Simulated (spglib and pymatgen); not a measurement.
**YbBe$_{13}$: one structure**

Data:

```cif
data_Be26Yb2
_chemical_formula_sum 'Yb2 Be26'
_space_group_name_H-M_alt 'P 1'
_space_group_IT_number 1
_cell_length_a 7.21380
_cell_length_b 7.21380
_cell_length_c 7.21380
_cell_angle_alpha 60.000
_cell_angle_beta 60.000
_cell_angle_gamma 60.000
loop_
_space_group_symop_operation_xyz
  'x, y, z'
loop_
_atom_site_label
_atom_site_type_symbol
_atom_site_fract_x
_atom_site_fract_y
_atom_site_fract_z
_atom_site_occupancy
Yb1 Yb 0.75000 0.75000 0.75000 1
Yb2 Yb 0.25000 0.25000 0.25000 1
Be1 Be 0.43575 0.21057 0.78943 1
Be2 Be 0.56425 0.78943 0.21057 1
Be3 Be 0.93575 0.71057 0.06425 1
Be4 Be 0.06425 0.28943 0.93575 1
Be5 Be 0.21057 0.43575 0.56425 1
Be6 Be 0.78943 0.56425 0.43575 1
Be7 Be 0.71057 0.93575 0.28943 1
Be8 Be 0.28943 0.06425 0.71057 1
Be9 Be 0.78943 0.43575 0.21057 1
Be10 Be 0.21057 0.56425 0.78943 1
Be11 Be 0.06425 0.93575 0.71057 1
Be12 Be 0.93575 0.06425 0.28943 1
Be13 Be 0.56425 0.21057 0.43575 1
Be14 Be 0.43575 0.78943 0.56425 1
Be15 Be 0.28943 0.71057 0.93575 1
Be16 Be 0.71057 0.28943 0.06425 1
Be17 Be 0.21057 0.78943 0.43575 1
Be18 Be 0.78943 0.21057 0.56425 1
Be19 Be 0.71057 0.06425 0.93575 1
Be20 Be 0.28943 0.93575 0.06425 1
Be21 Be 0.43575 0.56425 0.21057 1
Be22 Be 0.56425 0.43575 0.78943 1
Be23 Be 0.93575 0.28943 0.71057 1
Be24 Be 0.06425 0.71057 0.28943 1
Be25 Be 0.50000 0.50000 0.50000 1
Be26 Be 0.00000 0.00000 0.00000 1
```

Q: Find the space group, the conventional cell and the occupied Wyckoff positions.

A: Cubic, point group m-3m, Pearson symbol cF112; the primitive cell holds 28 atoms. Sites, in one of the equivalent choices of origin:

Space group Fm-3c (No. 226); a = b = c = 10.2019 Å, α = β = γ = 90.00°

```
atom  site  symmetry       x       y       z
----  ----  --------  ------  ------  ------
Yb      8a       432  0.2500  0.2500  0.2500
Be     96i       m..  0.0000  0.1126  0.1768
Be      8b      m-3.  0.0000  0.0000  0.0000
```

Coordinates from mp-865889 of the Materials Project (computed, not measured). By spglib and pymatgen, symprec 0.01 Å.
